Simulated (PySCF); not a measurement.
Gas-phase reaction: N2 + 3 SiCl4 + 2 SiH3 ⇌ SiH2(NH2)2 + 4 SiCl3

Energies from PySCF, thermal terms from the rigid-rotor harmonic-oscillator model, ideal gas at 1 bar. † marks an energy on the PBE0/def2-TZVP geometry and frequencies. MP2 freezes the core. Open shells (unrestricted): SiH3 (multiplicity 2), SiCl3 (multiplicity 2); the rest are closed-shell singlets. No R ln 2 is added for the mirror-image form of SiH2(NH2)2. SiH2(NH2)2: computed as isolated molecules; such fragments, hydroxides, amides, oligomers or adducts are transient or little studied in the gas. MP2 isn't extrapolated to the basis-set limit; its ΔH°(298 K) is 248.4 kJ in def2-SVP and 169.6 kJ in def2-TZVPP. The harmonic model lacks anharmonicity and excited electronic states, which grow with temperature; levels with a mode under 35 cm⁻¹ are left out. Internal rotation in SiH2(NH2)2 is treated as a harmonic vibration of one conformer, which makes the entropy rough.

```tsv
level	ΔE electronic, kJ	ΔH°(298 K), kJ	ΔS°(298 K), J/K	ΔG°(1000 K), kJ
HF/def2-TZVP†	97	141	-51	193
MP2/def2-SVP†	204	248	-51	301
MP2/def2-TZVPP†	126	170	-51	222
ωB97M-V/def2-TZVP†	112	156	-51	208
ωB97X-V/def2-TZVP†	113	157	-51	210
```
ΔH° is lowest at HF/def2-TZVP† and highest at MP2/def2-SVP†. No reference value is set beside these.
